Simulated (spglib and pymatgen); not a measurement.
Simulated powder pattern, Cu Kα, λ = 1.54184 Å (kinematic, ideal powder, no thermal factors, no anomalous dispersion; the 14 strongest lines at most, above 1 %, up to 2θ = 90°):

```json
[
 {"2θ (°)": "20.88", "I/Imax (%)": "27"},
 {"2θ (°)": "20.91", "I/Imax (%)": "70"},
 {"2θ (°)": "20.94", "I/Imax (%)": "91"},
 {"2θ (°)": "25.27", "I/Imax (%)": "99"},
 {"2θ (°)": "25.31", "I/Imax (%)": "50"},
 {"2θ (°)": "30.22", "I/Imax (%)": "38"},
 {"2θ (°)": "32.97", "I/Imax (%)": "39"},
 {"2θ (°)": "33.04", "I/Imax (%)": "100"},
 {"2θ (°)": "33.07", "I/Imax (%)": "69"},
 {"2θ (°)": "33.70", "I/Imax (%)": "30"},
 {"2θ (°)": "42.56", "I/Imax (%)": "29"},
 {"2θ (°)": "44.58", "I/Imax (%)": "22"},
 {"2θ (°)": "51.88", "I/Imax (%)": "35"},
 {"2θ (°)": "55.54", "I/Imax (%)": "24"}
]
```

Task: Which structure gives this pattern?
A. TlNiCl3, P6₃/mmc (No. 194), a = b = 6.8608 Å, c = 5.8613 Å, α = β = 90.00°, γ = 120.00°
B. TlVCl3, P6₃/mmc (No. 194), a = b = 6.9221 Å, c = 6.1546 Å, α = β = 90.00°, γ = 120.00°
C. TlCoCl3, C2/m (No. 12), a = 12.2167 Å, b = 7.0365 Å, c = 5.9145 Å, α = γ = 90.00°, β = 90.14°
D. Tl2CoF4, I4/mmm (No. 139), a = b = 4.1879 Å, c = 14.0496 Å, α = β = γ = 90.00°

Result: C, TlCoCl3, C2/m (No. 12), a = 12.2167 Å, b = 7.0365 Å, c = 5.9145 Å, α = γ = 90.00°, β = 90.14°

Other candidates: TlNiCl3, DFT-relaxed, Materials Project mp-1205652; Tl2CoF4, DFT-relaxed, Materials Project mp-1206757; TlVCl3, DFT-relaxed, Materials Project mp-1206817.

Structure: Materials Project mp-2353285, relaxed with DFT. (spglib and pymatgen; tolerance 0.01 Å.)
